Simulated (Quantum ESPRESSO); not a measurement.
Field gradients of K$_{2}$LiInCl$_{6}$ from a PBE PAW density (pw.x of a modified build of Quantum ESPRESSO, JTH datasets) with the all-electron reconstruction of Petrilli and co-workers, 25 Ha, k-mesh 4×4×4 through Γ:

```xyz
10
Lattice="0.0000 5.1664 5.0129 5.1664 0.0000 5.0129 5.1664 5.1664 0.0000" Properties=species:S:1:pos:R:3 pbc="T T T"
K      7.7496     7.7496     7.5194
K      2.5832     2.5832     2.5065
Li     5.1664     5.1664     5.0129
In     0.0000     0.0000     0.0000
Cl     2.5433     5.1664     5.0129
Cl     7.7895     5.1664     5.0129
Cl     5.1664     2.5433     5.0129
Cl     5.1664     7.7895     5.0129
Cl     5.1664     5.1664     2.5284
Cl     5.1664     5.1664     7.4974
```
The cell was made here from a computed Materials Project entry: strained by -2 % along the cube axis and by +1 % across it, atoms relaxed (PBE without dispersion, pw.x of Quantum ESPRESSO, symmetry kept). The parent is K2LiInCl6 in Fm-3m; whether this form has been observed was not checked. Stability against distortions was not tested.

Vzz is the sum of three terms, each taken along its main axis: the smooth valence density, the ions (nucleus and frozen core) with the augmentation charges of all other spheres, and the all-electron minus smooth density in the atom's own sphere. The split hangs on the datasets.  Cores are frozen. Against all-electron runs on small test molecules, this scheme's |Vzz| missed by −17 % on In, −3 to −9 % on Cl. Spin–orbit coupling is left out, a limit on In.

| site | smooth valence density | ions and other spheres | own sphere | Vzz (a.u.) |
|---|---|---|---|---|
| In (atom 4) | -0.005 | 0.005 | (withheld) | (withheld) |
| Cl1 (atoms 5, 6, 7, 8) | -0.064 | 0.159 | (withheld) | (withheld) |
| Cl2 (atoms 9, 10) | -0.073 | 0.168 | (withheld) | (withheld) |

Q: Fill in the missing entries.

A: 
- In (atom 4), own sphere: -0.036
- In (atom 4), Vzz (a.u.): -0.036
- Cl1 (atoms 5, 6, 7, 8), own sphere: 1.195
- Cl1 (atoms 5, 6, 7, 8), Vzz (a.u.): 1.290
- Cl2 (atoms 9, 10), own sphere: 1.227
- Cl2 (atoms 9, 10), Vzz (a.u.): 1.322
